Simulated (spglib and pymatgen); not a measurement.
Space group P2₁/c (No. 14); a = 6.945 Å, b = 9.016 Å, c = 7.698 Å, α = 90.00°, β = 115.81°, γ = 90.00°

| atom | site | symmetry | x | y | z |
|---|---|---|---|---|---|
| Na | 4e | 1 | 0.2411 | 0.5807 | 0.2040 |
| Nb | 4e | 1 | 0.2591 | 0.2614 | 0.4781 |
| Ge | 4e | 1 | 0.2458 | 0.9363 | 0.2482 |
| O | 4e | 1 | 0.1548 | 0.0478 | 0.3877 |
| O | 4e | 1 | 0.3578 | 0.0460 | 0.1245 |
| O | 4e | 1 | 0.0464 | 0.8175 | 0.0855 |
| O | 4e | 1 | 0.2534 | 0.3214 | 0.2484 |
| O | 4e | 1 | 0.5622 | 0.3100 | 0.0940 |

### Question
List all atoms of the conventional cell.

### Answer
32 atoms, in fractional coordinates:

```json
[
 {"atom": "Na", "x": "0.2411", "y": "0.5807", "z": "0.2040"},
 {"atom": "Na", "x": "0.2411", "y": "0.9193", "z": "0.7040"},
 {"atom": "Na", "x": "0.7589", "y": "0.0807", "z": "0.2960"},
 {"atom": "Na", "x": "0.7589", "y": "0.4193", "z": "0.7960"},
 {"atom": "Nb", "x": "0.2591", "y": "0.2386", "z": "0.9781"},
 {"atom": "Nb", "x": "0.2591", "y": "0.2614", "z": "0.4781"},
 {"atom": "Nb", "x": "0.7409", "y": "0.7386", "z": "0.5219"},
 {"atom": "Nb", "x": "0.7409", "y": "0.7614", "z": "0.0219"},
 {"atom": "Ge", "x": "0.2458", "y": "0.5637", "z": "0.7482"},
 {"atom": "Ge", "x": "0.2458", "y": "0.9363", "z": "0.2482"},
 {"atom": "Ge", "x": "0.7542", "y": "0.0637", "z": "0.7518"},
 {"atom": "Ge", "x": "0.7542", "y": "0.4363", "z": "0.2518"},
 {"atom": "O", "x": "0.1548", "y": "0.0478", "z": "0.3877"},
 {"atom": "O", "x": "0.1548", "y": "0.4522", "z": "0.8877"},
 {"atom": "O", "x": "0.8452", "y": "0.5478", "z": "0.1123"},
 {"atom": "O", "x": "0.8452", "y": "0.9522", "z": "0.6123"},
 {"atom": "O", "x": "0.3578", "y": "0.0460", "z": "0.1245"},
 {"atom": "O", "x": "0.3578", "y": "0.4540", "z": "0.6245"},
 {"atom": "O", "x": "0.6422", "y": "0.5460", "z": "0.3755"},
 {"atom": "O", "x": "0.6422", "y": "0.9540", "z": "0.8755"},
 {"atom": "O", "x": "0.0464", "y": "0.6825", "z": "0.5855"},
 {"atom": "O", "x": "0.0464", "y": "0.8175", "z": "0.0855"},
 {"atom": "O", "x": "0.9536", "y": "0.1825", "z": "0.9145"},
 {"atom": "O", "x": "0.9536", "y": "0.3175", "z": "0.4145"},
 {"atom": "O", "x": "0.2534", "y": "0.1786", "z": "0.7484"},
 {"atom": "O", "x": "0.2534", "y": "0.3214", "z": "0.2484"},
 {"atom": "O", "x": "0.7466", "y": "0.6786", "z": "0.7516"},
 {"atom": "O", "x": "0.7466", "y": "0.8214", "z": "0.2516"},
 {"atom": "O", "x": "0.4378", "y": "0.6900", "z": "0.9060"},
 {"atom": "O", "x": "0.4378", "y": "0.8100", "z": "0.4060"},
 {"atom": "O", "x": "0.5622", "y": "0.1900", "z": "0.5940"},
 {"atom": "O", "x": "0.5622", "y": "0.3100", "z": "0.0940"}
]
```

The structure is the DFT-relaxed one (GGA, GGA+U or r2SCAN) of Materials Project entry mp-17164. Analysis: spglib and pymatgen, 0.01 Å.
